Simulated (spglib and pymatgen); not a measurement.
**GdNi2B2C in I4/mmm**

```cif
data_C2B4Gd2Ni4
_chemical_formula_sum 'Gd2 Ni4 B4 C2'
_space_group_name_H-M_alt 'I4/mmm'
_space_group_IT_number 139
_space_group_name_Hall '-I 4 2'
_cell_length_a 3.58532
_cell_length_b 3.58532
_cell_length_c 10.29245
_cell_angle_alpha 90.000
_cell_angle_beta 90.000
_cell_angle_gamma 90.000
loop_
_atom_site_label
_atom_site_type_symbol
_atom_site_symmetry_multiplicity
_atom_site_Wyckoff_symbol
_atom_site_fract_x
_atom_site_fract_y
_atom_site_fract_z
_atom_site_occupancy
Gd1 Gd 2 a 0.00000 0.00000 0.00000 1
Ni1 Ni 4 d 0.00000 0.50000 0.25000 1
B1 B 4 e 0.00000 0.00000 0.35472 1
C1 C 2 b 0.00000 0.00000 0.50000 1
```

Task: How many optical modes are there at Γ, of which symmetry, and which show in IR and Raman spectra?

Result: Point group 4/mmm, 6 atoms in the primitive cell, 18 modes. Γ = A1g + B1g + 2Eg + 4A2u + 4Eu. Acoustic: A2u + Eu. IR active: 3A2u + 3Eu. Raman active: A1g + B1g + 2Eg. Silent: none. (Labels as in phonopy's character tables, standard setting.)

Coordinates from mp-20728 of the Materials Project (computed, not measured). Analysis: spglib and pymatgen, 0.01 Å.
